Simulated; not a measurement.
# Mg on Pd(111): change of the work function

Aim: the work function of Pd(111) at several coverages of Mg (fcc site), and the dipole that each adsorbate carries.

Program: an electronic-structure code. Level of theory: plane-wave DFT, PBE, built-in PAW. Results are calculated unless marked as measured.

## (1) The structure

The cell holds 4 atoms: 4 Pd. Cell: a = 2.751 Å, b = 2.751 Å, c = 24.738 Å, α = 90.0°, β = 90.0°, γ = 60.0°. Vacuum lies along c.

## (2) The clean slab

The bare slab comes first, as the zero from which every change is counted. The two lowest layers are held at bulk places and the upper ones relax. The dipole correction removes the false field that a one-sided slab makes across the periodic vacuum, so each face gets a flat vacuum level of its own.

File input.yaml:

```yaml
crystal:
  lattice:
    - [2.7506453788, 0.0, 0.0]
    - [1.3753226894, 2.3821287749, 0.0]
    - [0.0, 0.0, 24.7376776414]
  atoms:
    - { symbol: Pd, position: [0.0, 0.0, 0.3638174986] }
    - { symbol: Pd, position: [0.3333333333, 0.3333333333, 0.4546058329] }
    - { symbol: Pd, position: [0.6666666667, 0.6666666667, 0.5453941671] }
    - { symbol: Pd, position: [0.0, 0.0, 0.6361825014] }
kpoints:
  mp_grid: { grid: [12, 12, 1] }
hamiltonian:
  xc: pbe
scf:
  occupations: { method: fermi_dirac, width: 0.1 }
  convergence: { dr2_threshold: 1.0e-08 }
efield:
  axis: 3
  dipole_correction: true
  ramp_position: 0.97
  ramp_width: 0.06
relax:
  f_tol: 0.02
  max_steps: 60
  constraints: [{ sites: [0, 1] }]
output:
  write_potential: true
  write_density: true
  volumetric_format: npy
```

On the command line:

```sh
> dft run input.yaml --threads 4 --pin off --max-ram 16384MiB --backend cpu --events-out ev --progress --plain --runs-dir out
```

Numbers of over 12 decimals in the logs are rounded to 6 here.

Log:

```text
Engine: dft, aarch64-unknown-linux-gnu
Pseudopotentials: kind: paw
Pseudopotential: Pd, paw, valence charge 18, recommended cutoff 420 eV (normal), Pd.paw
Functional definition: PBE
  parameter kappa = 0.804
  parameter beta = 0.066725
  exchange = pbe_x(kappa = kappa, mu = beta*pi^2/3)
  correlation = pbe_c(beta = beta)
Crystal: 4 atoms, lattice volume = 162.091 Å³
Basis set: ecut = 420 eV, 3173 PW (Γ), exchange–correlation on 40×40×360 points (8 copies of the dense FFT grid, shifted against one another)
Bands: 44, of which v1, the nominal top of the filled ones, is band 36 counted from 1 (35 counted from 0)
Symmetry: 6 space group operations
k-points: 19 of 144 (time reversal used)
Non-local potential: Pd, projectors of the file, l = 0: 2, l = 1: 2, l = 2: 2, l = 3: 1
PAW form: soft (Blöchl's): semilocal exchange-correlation on the pseudo side does not see the compensation charge
PAW one-centre angular grid: Pd, 590 points (default); XC on 64 Gauss nodes
Initial density: superposition of atomic densities (neutral atoms: chi_scale 0, normalization atom), corrected by the library's trained network
Initial wavefunctions: pseudopotential atomic-orbital guess
Functional: x = pbe(κ = 0.804, μ = 0.219515), c = pbe(β = 0.066725)
SCF iter   1: F=—  HF=-27890.455168 eV  |F-HF|=—  |Δ(HF+E_count)|=         —  Δρ=1.07e-2  dr2=1.28e0  ethr=1.77e-3  p=0.000 e·Å  D=6.33e-14 V/Å  ΔV_dip=-0.00 eV  dr2_dipole=3.98e-8  V_vac-E_F(+/−)=4.91/4.91 eV  ⟨swp⟩=8.8  Hψ=3801  notcnv=0  defer=5
efield: sawtooth ramp at fractional position 0.9700 (set: `efield.ramp_position`, or a place that a band, a saddle search or an elastic batch's reference lends), width 0.0600; the density the first Hamiltonian is built on has a dipole p = 0.000 e·Å; the dipole correction subtracts the counter field D = 6.33e-14 V/Å, which shifts the + side's vacuum level by -0.00 eV against the − side's; the planar-averaged density in the ramp window peaks in size at 1.0e-5 e/Å³
preconditioner: auto → LDOS  [metal: Δε(μ)=0.013 eV  Ē_g=7.392 eV  σ=0.100 eV  W_gap=0.03  n_scr=18 (ndim 8)  ℏωp=18.4 eV  f_vac=0.591  D(μ)=8.60/eV (n_scr^D=102)  β→1.0]
SCF iter   2: F=—  HF=-27890.433596 eV  |F-HF|=—  |Δ(HF+E_count)|=   2.16e-2  Δρ=7.31e-3  dr2=1.75e-1  ethr=1.77e-3  p=0.000 e·Å  D=1.46e-6 V/Å  ΔV_dip=-0.00 eV  dr2_dipole=8.34e-8  V_vac-E_F(+/−)=5.24/5.24 eV  ⟨swp⟩=2.3  Hψ=1056  notcnv=0  defer=19
SCF iter   3: F=—  HF=-27890.425873 eV  |F-HF|=—  |Δ(HF+E_count)|=   7.72e-3  Δρ=2.98e-3  dr2=1.13e-1  ethr=2.44e-4  p=-0.000 e·Å  D=-3.12e-6 V/Å  ΔV_dip=0.00 eV  dr2_dipole=6.87e-8  V_vac-E_F(+/−)=5.17/5.17 eV  ⟨swp⟩=2.2  Hψ=1106  notcnv=0  defer=23
SCF iter   4: F=—  HF=-27890.422750 eV  |F-HF|=—  |Δ(HF+E_count)|=   3.12e-3  Δρ=6.69e-4  dr2=1.33e-3  ethr=1.57e-4  p=-0.000 e·Å  D=-9.11e-6 V/Å  ΔV_dip=0.00 eV  dr2_dipole=1.17e-8  V_vac-E_F(+/−)=5.25/5.25 eV  ⟨swp⟩=1.6  Hψ=832  notcnv=0  defer=23
SCF iter   5: F=—  HF=-27890.423193 eV  |F-HF|=—  |Δ(HF+E_count)|=   4.43e-4  Δρ=1.74e-4  dr2=5.12e-5  ethr=1.85e-6  p=-0.000 e·Å  D=-1.21e-6 V/Å  ΔV_dip=0.00 eV  dr2_dipole=2.43e-10  V_vac-E_F(+/−)=5.25/5.25 eV  ⟨swp⟩=2.1  Hψ=1258  notcnv=0  defer=23
SCF iter   6: F=—  HF=-27890.423233 eV  |F-HF|=—  |Δ(HF+E_count)|=   3.95e-5  Δρ=4.92e-5  dr2=8.06e-6  ethr=7.11e-8  p=-0.000 e·Å  D=-9.74e-7 V/Å  ΔV_dip=0.00 eV  dr2_dipole=6.60e-11  V_vac-E_F(+/−)=5.24/5.24 eV  ⟨swp⟩=2.5  Hψ=1397  notcnv=0  defer=23
SCF iter   7: F=—  HF=-27890.423234 eV  |F-HF|=—  |Δ(HF+E_count)|=   1.15e-6  Δρ=1.81e-5  dr2=4.03e-7  ethr=1.12e-8  p=-0.000 e·Å  D=-6.48e-7 V/Å  ΔV_dip=0.00 eV  dr2_dipole=1.00e-11  V_vac-E_F(+/−)=5.24/5.24 eV  ⟨swp⟩=3.2  Hψ=1510  notcnv=0  defer=20
SCF iter   8: F=—  HF=-27890.423235 eV  |F-HF|=—  |Δ(HF+E_count)|=   1.67e-6  Δρ=6.07e-6  dr2=5.44e-8  ethr=5.59e-10  p=-0.000 e·Å  D=-2.98e-7 V/Å  ΔV_dip=0.00 eV  dr2_dipole=2.98e-13  V_vac-E_F(+/−)=5.24/5.24 eV  ⟨swp⟩=2.6  Hψ=1458  notcnv=0  defer=20
SCF iter   9: F=-27890.423236 eV  HF=-27890.423236 eV  |F-HF|=1.10e-8  |Δ(HF+E_count)|=   2.61e-7  Δρ=1.39e-6  dr2=5.24e-9  ethr=1.39e-11  p=-0.000 e·Å  D=-1.17e-7 V/Å  ΔV_dip=0.00 eV  dr2_dipole=1.01e-13  V_vac-E_F(+/−)=5.24/5.24 eV  ⟨swp⟩=9.9  Hψ=5869  notcnv=0
SCF 1 converged in 9 iterations: F = -27890.423236 eV  dr2 = 5.24e-9
  greatest PAW one-centre occupation: 0.999 electrons in one spin orbital (limit 2), on the Pd atom at site 3 (counted from 0), in its partial waves of l = 0
relax step   1: F+E_penalty+E_count = -27890.42323570 eV  Δ(F+E_penalty+E_count) = +0.000e0 eV  max|allowed force component| = 3.166e-1 eV/Å  Δτ_max = 0.0000 Å  (9 SCF iters, accepted)
Initial density: handed on by an earlier stage of this run
Initial wavefunctions: those handed on with the density
iter 1 solved again at ethr=2.12e-4 eV; its pass at ethr=3.10e-3 eV (dr2=1.53e-1 eV) is discarded
SCF iter   1: F=—  HF=-27890.473008 eV  |F-HF|=—  |Δ(HF+E_count)|=         —  Δρ=1.03e-2  dr2=1.69e-1  ethr=2.12e-4  p=-0.000 e·Å  D=-1.13e-6 V/Å  ΔV_dip=0.00 eV  dr2_dipole=2.24e-3  V_vac-E_F(+/−)=5.27/5.27 eV  ⟨swp⟩=1.9  Hψ=3276  notcnv=0  defer=23
efield: sawtooth ramp at fractional position 0.9700 (set: `efield.ramp_position`, or a place that a band, a saddle search or an elastic batch's reference lends), width 0.0600; the density the first Hamiltonian is built on has a dipole p = -0.000 e·Å; the dipole correction subtracts the counter field D = -1.13e-6 V/Å, which shifts the + side's vacuum level by +0.00 eV against the − side's; the planar-averaged density in the ramp window peaks in size at 5.9e-6 e/Å³
preconditioner: auto → LDOS  [metal: Δε(μ)=0.027 eV  Ē_g=7.480 eV  σ=0.100 eV  W_gap=0.07  n_scr=18 (ndim 8)  ℏωp=18.4 eV  f_vac=0.586  D(μ)=8.63/eV (n_scr^D=102)  β→1.0]
SCF iter   2: F=—  HF=-27890.485252 eV  |F-HF|=—  |Δ(HF+E_count)|=   1.22e-2  Δρ=8.04e-3  dr2=2.31e-1  ethr=2.12e-4  p=0.009 e·Å  D=1.02e-2 V/Å  ΔV_dip=-0.25 eV  dr2_dipole=2.06e-2  V_vac-E_F(+/−)=5.00/5.25 eV  ⟨swp⟩=3.1  Hψ=1628  notcnv=0  defer=23
SCF iter   3: F=—  HF=-27890.436922 eV  |F-HF|=—  |Δ(HF+E_count)|=   4.83e-2  Δρ=1.43e-3  dr2=7.38e-3  ethr=2.12e-4  p=-0.000 e·Å  D=-2.15e-5 V/Å  ΔV_dip=0.00 eV  dr2_dipole=1.42e-3  V_vac-E_F(+/−)=5.26/5.25 eV  ⟨swp⟩=2.2  Hψ=1432  notcnv=0  defer=23
SCF iter   4: F=—  HF=-27890.436362 eV  |F-HF|=—  |Δ(HF+E_count)|=   5.60e-4  Δρ=7.26e-4  dr2=1.35e-3  ethr=1.03e-5  p=-0.000 e·Å  D=-2.56e-4 V/Å  ΔV_dip=0.01 eV  dr2_dipole=1.69e-4  V_vac-E_F(+/−)=5.26/5.25 eV  ⟨swp⟩=2.6  Hψ=1517  notcnv=0  defer=23
[...]
SCF iter   9: F=—  HF=-27890.436094 eV  |F-HF|=—  |Δ(HF+E_count)|=   1.66e-6  Δρ=6.83e-6  dr2=2.04e-7  ethr=3.69e-9  p=-0.001 e·Å  D=-1.18e-3 V/Å  ΔV_dip=0.03 eV  dr2_dipole=1.91e-9  V_vac-E_F(+/−)=5.28/5.25 eV  ⟨swp⟩=1.6  Hψ=936  notcnv=0  defer=23
SCF iter  10: F=—  HF=-27890.436094 eV  |F-HF|=—  |Δ(HF+E_count)|=   1.41e-7  Δρ=2.36e-6  dr2=2.45e-8  ethr=2.83e-10  p=-0.001 e·Å  D=-1.18e-3 V/Å  ΔV_dip=0.03 eV  dr2_dipole=5.00e-10  V_vac-E_F(+/−)=5.28/5.25 eV  ⟨swp⟩=1.9  Hψ=1008  notcnv=0  defer=23
SCF iter  11: F=-27890.436094 eV  HF=-27890.436094 eV  |F-HF|=3.60e-9  |Δ(HF+E_count)|=   2.10e-8  Δρ=9.21e-7  dr2=4.42e-9  ethr=1.39e-11  p=-0.001 e·Å  D=-1.17e-3 V/Å  ΔV_dip=0.03 eV  dr2_dipole=6.45e-12  V_vac-E_F(+/−)=5.28/5.25 eV  ⟨swp⟩=9.1  Hψ=5455  notcnv=0
SCF 2 converged in 11 iterations: F = -27890.436094 eV  dr2 = 4.42e-9
  greatest PAW one-centre occupation: 0.999 electrons in one spin orbital (limit 2), on the Pd atom at site 0 (counted from 0), in its partial waves of l = 0
relax step   2: F+E_penalty+E_count = -27890.43609399 eV  Δ(F+E_penalty+E_count) = -1.286e-2 eV  max|allowed force component| = 1.195e-1 eV/Å  Δτ_max = 0.1491 Å  (11 SCF iters, accepted)
SCF iter   1: F=—  HF=-27890.441862 eV  |F-HF|=—  |Δ(HF+E_count)|=         —  Δρ=3.46e-3  dr2=5.32e-2  ethr=1.86e-4  p=-0.001 e·Å  D=-1.17e-3 V/Å  ΔV_dip=0.03 eV  dr2_dipole=1.25e-2  V_vac-E_F(+/−)=5.27/5.24 eV  ⟨swp⟩=3.7  Hψ=1882  notcnv=0  defer=23
efield: sawtooth ramp at fractional position 0.9700 (set: `efield.ramp_position`, or a place that a band, a saddle search or an elastic batch's reference lends), width 0.0600; the density the first Hamiltonian is built on has a dipole p = -0.001 e·Å; the dipole correction subtracts the counter field D = -1.17e-3 V/Å, which shifts the + side's vacuum level by +0.03 eV against the − side's; the planar-averaged density in the ramp window peaks in size at 4.1e-6 e/Å³
preconditioner: auto → LDOS  [metal: Δε(μ)=0.005 eV  Ē_g=7.445 eV  σ=0.100 eV  W_gap=0.01  n_scr=18 (ndim 8)  ℏωp=18.4 eV  f_vac=0.586  D(μ)=8.75/eV (n_scr^D=102)  β→1.0]
SCF iter   2: F=—  HF=-27890.442574 eV  |F-HF|=—  |Δ(HF+E_count)|=   7.12e-4  Δρ=2.46e-3  dr2=2.49e-2  ethr=7.39e-5  p=-0.004 e·Å  D=-4.16e-3 V/Å  ΔV_dip=0.10 eV  dr2_dipole=3.71e-3  V_vac-E_F(+/−)=5.35/5.25 eV  ⟨swp⟩=2.0  Hψ=1476  notcnv=0  defer=23
SCF iter   3: F=—  HF=-27890.438246 eV  |F-HF|=—  |Δ(HF+E_count)|=   4.33e-3  Δρ=5.40e-4  dr2=2.62e-3  ethr=3.45e-5  p=-0.001 e·Å  D=-7.90e-4 V/Å  ΔV_dip=0.02 eV  dr2_dipole=6.99e-4  V_vac-E_F(+/−)=5.27/5.25 eV  ⟨swp⟩=2.0  Hψ=1237  notcnv=0  defer=23
SCF iter   4: F=—  HF=-27890.438154 eV  |F-HF|=—  |Δ(HF+E_count)|=   9.19e-5  Δρ=2.67e-4  dr2=2.39e-4  ethr=3.64e-6  p=-0.001 e·Å  D=-8.37e-4 V/Å  ΔV_dip=0.02 eV  dr2_dipole=2.30e-5  V_vac-E_F(+/−)=5.27/5.25 eV  ⟨swp⟩=2.1  Hψ=1201  notcnv=0  defer=23
SCF iter   5: F=—  HF=-27890.438115 eV  |F-HF|=—  |Δ(HF+E_count)|=   3.93e-5  Δρ=6.91e-5  dr2=2.80e-5  ethr=3.32e-7  p=-0.001 e·Å  D=-7.61e-4 V/Å  ΔV_dip=0.02 eV  dr2_dipole=4.25e-6  V_vac-E_F(+/−)=5.27/5.25 eV  ⟨swp⟩=2.0  Hψ=1164  notcnv=0  defer=23
SCF iter   6: F=—  HF=-27890.438114 eV  |F-HF|=—  |Δ(HF+E_count)|=   9.50e-7  Δρ=3.89e-5  dr2=5.54e-6  ethr=3.89e-8  p=-0.001 e·Å  D=-7.43e-4 V/Å  ΔV_dip=0.02 eV  dr2_dipole=8.65e-8  V_vac-E_F(+/−)=5.27/5.25 eV  ⟨swp⟩=2.1  Hψ=1071  notcnv=0  defer=23
SCF iter   7: F=—  HF=-27890.438111 eV  |F-HF|=—  |Δ(HF+E_count)|=   3.36e-6  Δρ=2.05e-5  dr2=2.14e-6  ethr=7.70e-9  p=-0.001 e·Å  D=-7.64e-4 V/Å  ΔV_dip=0.02 eV  dr2_dipole=1.72e-12  V_vac-E_F(+/−)=5.27/5.25 eV  ⟨swp⟩=1.5  Hψ=905  notcnv=0  defer=23
SCF iter   8: F=—  HF=-27890.438111 eV  |F-HF|=—  |Δ(HF+E_count)|=   1.22e-7  Δρ=8.82e-6  dr2=3.83e-7  ethr=2.97e-9  p=-0.001 e·Å  D=-7.82e-4 V/Å  ΔV_dip=0.02 eV  dr2_dipole=8.94e-11  V_vac-E_F(+/−)=5.27/5.25 eV  ⟨swp⟩=1.6  Hψ=876  notcnv=0  defer=23
SCF iter   9: F=—  HF=-27890.438111 eV  |F-HF|=—  |Δ(HF+E_count)|=   1.20e-7  Δρ=2.88e-6  dr2=3.25e-8  ethr=5.32e-10  p=-0.001 e·Å  D=-7.82e-4 V/Å  ΔV_dip=0.02 eV  dr2_dipole=1.32e-10  V_vac-E_F(+/−)=5.27/5.25 eV  ⟨swp⟩=1.4  Hψ=891  notcnv=0  defer=23
SCF iter  10: F=-27890.438111 eV  HF=-27890.438111 eV  |F-HF|=9.09e-9  |Δ(HF+E_count)|=   6.31e-8  Δρ=1.12e-6  dr2=4.80e-9  ethr=1.39e-11  p=-0.001 e·Å  D=-7.77e-4 V/Å  ΔV_dip=0.02 eV  dr2_dipole=2.32e-11  V_vac-E_F(+/−)=5.27/5.25 eV  ⟨swp⟩=9.2  Hψ=5451  notcnv=0
SCF 3 converged in 10 iterations: F = -27890.438111 eV  dr2 = 4.80e-9
relax step   3: F+E_penalty+E_count = -27890.43811104 eV  Δ(F+E_penalty+E_count) = -2.017e-3 eV  max|allowed force component| = 1.002e-2 eV/Å  Δτ_max = 0.0431 Å  (10 SCF iters, accepted)
NSCF: frozen V_eff on 19 k-points
the band table was solved once a step of the walk had ended and its energy, with any forces and stress, was formed, with the checks that follow a solve (4651 applications of the Hamiltonian). They found nothing against the state; the energy, forces and stress were not computed again (output.eigenvalues in the input reference)
WARN: The input density's exchange-correlation potential varies sharply where the density is thin. Do not read a vacuum level from v_tot or v_xc, or from such a field of the output density. On a cell that repeats whose density bears no net charge and no dipole along the vacuum's axis use v_es (v_loc + v_h of the components); under efield.dipole_correction with no amplitude use v_es + v_field, which holds any external [...]
SCF converged after 10 iterations
Free energy (F): -27890.438111 eV
Harris-Foulkes:  -27890.438111 eV  (|F-HF|=9.09e-9)
Internal energy: -27890.160758 eV  (E = F + TS)
E sigma→0 (E₀):  -27890.299434 eV
Entropy (-TS):   -0.277353 eV (-69.338 meV/atom)
Fermi energy:    3.865219 eV
Dipole field:    D = -0.000784 V/Å  (p = -0.000703 e·Å, saw-weighted, corrected)
Work function:   Φ+ = 5.2682 eV   Φ− = 5.2488 eV
Levels:          The Fermi level and band energies are counted from a zero that moves with the ramp; work functions are not
--- Per-component energies (eV) ---
  E_band       = -1676.700701
  E_kinetic    = 2053.458324
  E_local      = -127765.328557  (includes V_loc(G=0)·N_el)
  E_nonlocal   = 869.748791
  E_hartree    = 62664.014762
  E_xc         = -672.789627
  E_vxc        = -843.766960  (∫ρ·V_xc dr)
  E_paw        = -15001.631602  (= ΣΔE_a)
  E_vpaw       = -1318.850886  (= ΣTr[D̂ρ^β])
  E_aug_tail   = 0.000881  (compensation charges beyond the density's cutoff)
  E_efield     = 0.000000  (sawtooth field / dipole correction)
  E_vefield    = 0.002175  (∫n·V_field dr)
  E_ewald      = 49962.366270
  E_smearing   = -0.277353  (= −TS)
  E_closure    = -0.000000  (closes the sum)
  Σ components = -27890.438111   (vs F -27890.438111, Δ=0.00e0)
--- Forces (eV/Å), atoms counted from 1 ---
  atom   1  Pd     0.00000000    -0.00000000    -0.31322260
  atom   2  Pd    -0.00000000    -0.00000000     0.30972277
  atom   3  Pd     0.00000000     0.00000000    -0.00649868
  atom   4  Pd     0.00000000     0.00000000     0.01001665
  max |Σ_I F_I| component: 1.81e-5 eV/Å
--- Band table (eV; the first three rows and the last of 19) ---
  k-point 0: bands = [... 32 lower, 2.6989, 2.9476, 2.9476, 3.4679, 3.4679, 3.7710, 3.7710, 4.2819, ... 4 higher]
  k-point 1: bands = [... 32 lower, 2.6192, 2.9508, 2.9602, 3.1225, 3.4642, 3.5262, 3.7785, 4.8762, ... 4 higher]
  k-point 2: bands = [... 32 lower, 2.5130, 2.5291, 2.9094, 2.9320, 3.4494, 3.7948, 4.0102, 5.8227, ... 4 higher]
  k-point 18: bands = [... 32 lower, 3.3435, 3.5770, 3.6104, 3.6222, 10.1875, 10.3728, 10.3815, 11.0947, ... 4 higher]
--- Relaxed structure (3 steps of the walk, 3 accepted, 0 SCFs on fresh bases) ---
  F+E_penalty+E_count = -27890.43811104 eV   max|allowed force component| = 1.002e-2 eV/Å
  atoms:
    - { symbol: Pd, position: [0.0, 0.0, 0.3638174986] }
    - { symbol: Pd, position: [0.333333, 0.333333, 0.454606] }
    - { symbol: Pd, position: [0.666667, 0.666667, 0.547339] }
    - { symbol: Pd, position: [0, 0, 0.640465] }
```

Elapsed: 12 s, on 4 threads of Arm Neoverse V1, shared host; peak memory 0.48 GiB; 43 s of CPU time.

Step by step:

| step | energy less that of the first step (eV) | largest force component (eV/Å) |
| --- | --- | --- |
| 1 | 0.0000 | 0.3166 |
| 2 | -0.0129 | 0.1195 |
| 3 | -0.0149 | 0.0100 |

Forces are held to the 6 operations that the run works with; a distortion that breaks them can't arise in this run.

The atoms that moved most (Å):

| atom | dx | dy | dz | length |
| --- | --- | --- | --- | --- |
| Pd4 | 0.000 | 0.000 | 0.106 | 0.106 |
| Pd3 | 0.000 | 0.000 | 0.048 | 0.048 |

This step gave:

- energy at zero smearing: -27890.2994 eV
- work function, upper face: 5.268 eV
- dipole along the normal: -7.03e-4 e·Å

Running mean over 2.246 Å of the planar mean; the ramp of the sawtooth is left out. The electron's electrostatic potential energy less the Fermi level by z:

| z (Å) | electron's electrostatic potential energy less the Fermi level (eV) |
| --- | --- |
| 4 | 5.25 |
| 5 | 5.25 |
| 6 | 5.19 |
| 7 | 4.40 |
| 8 | -3.11 |
| 9 | -8.25 |
| 10 | -8.48 |
| 11 | -8.56 |
| 12 | -8.24 |
| 13 | -8.35 |
| 14 | -8.28 |
| 15 | -7.94 |
| 16 | -8.01 |
| 17 | -1.45 |
| 18 | 4.73 |
| 19 | 5.23 |
| 20 | 5.27 |
| 21 | 5.27 |

The relaxation took 3 steps and lowered the energy by 0.015 eV; the largest force on the free atoms ends at 0.010 eV/Å.

The work function of the upper face is 5.27 eV.

[end of part 1 of 4]

[Logs are printed without paths, hosts, clocks, repeated set-up lines and the standing remarks that a program may print on its own settings, such as how far it seeks lower states.]

[Hosts, paths, dates, database ids (printed as entryN), source tags and the programs' standing remarks are cut or masked in the printed files.]

[Maps of the electrostatic potential energy from the program leave out the sawtooth potential of an applied field or a dipole correction, so their vacuum need not be flat; planar profiles and work functions include it.]
